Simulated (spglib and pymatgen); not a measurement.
A powder of Gd2Al6Si4Au is trigonal.

Simulated powder pattern, Cu Kα, λ = 1.54184 Å (kinematic, ideal powder, no thermal factors, no anomalous dispersion; the 18 strongest lines at most, above 1 %, up to 2θ = 90°):

```json
[
 {"2θ (°)": "5.27", "I/Imax (%)": "33"},
 {"2θ (°)": "15.86", "I/Imax (%)": "53"},
 {"2θ (°)": "21.20", "I/Imax (%)": "11"},
 {"2θ (°)": "24.53", "I/Imax (%)": "41"},
 {"2θ (°)": "25.29", "I/Imax (%)": "12"},
 {"2θ (°)": "25.86", "I/Imax (%)": "31"},
 {"2θ (°)": "27.30", "I/Imax (%)": "100"},
 {"2θ (°)": "34.96", "I/Imax (%)": "29"},
 {"2θ (°)": "37.69", "I/Imax (%)": "60"},
 {"2θ (°)": "42.70", "I/Imax (%)": "61"},
 {"2θ (°)": "45.82", "I/Imax (%)": "24"},
 {"2θ (°)": "48.47", "I/Imax (%)": "24"},
 {"2θ (°)": "51.42", "I/Imax (%)": "18"},
 {"2θ (°)": "58.15", "I/Imax (%)": "17"},
 {"2θ (°)": "58.25", "I/Imax (%)": "17"},
 {"2θ (°)": "68.99", "I/Imax (%)": "15"},
 {"2θ (°)": "74.86", "I/Imax (%)": "16"},
 {"2θ (°)": "82.36", "I/Imax (%)": "11"}
]
```

Index the lines and give the lattice centring and cell parameters.

Centring R, a = 4.2354 Å, b = 4.2354 Å, c = 50.2842 Å, α = 90.00°, β = 90.00°, γ = 120.00°. Lines: 5.27° (0003), 15.86° (0009), 21.20° (0 0 0 12), 24.53° (0 1 -1 2), 25.29° (1 0 -1 4), 25.86° (0 1 -1 5), 27.30° (1 0 -1 7), 34.96° (0 1 -1 14), 37.69° (1 0 -1 16), 42.70° (1 1 -2 0), 45.82° (1 1 -2 9), 48.47° (0 1 -1 23), 51.42° (0 2 -2 7), 58.15° (1 1 -2 21), 58.25° (0 2 -2 16), 68.99° (2 1 -3 7), 74.86° (2 1 -3 16), 82.36° (1 2 -3 23). The structure behind the pattern has space group R-3m, hexagonal axes (No. 166); the lines alone need not fix it.

Coordinates from mp-638442 of the Materials Project (computed, not measured). (spglib and pymatgen; tolerance 0.01 Å.)
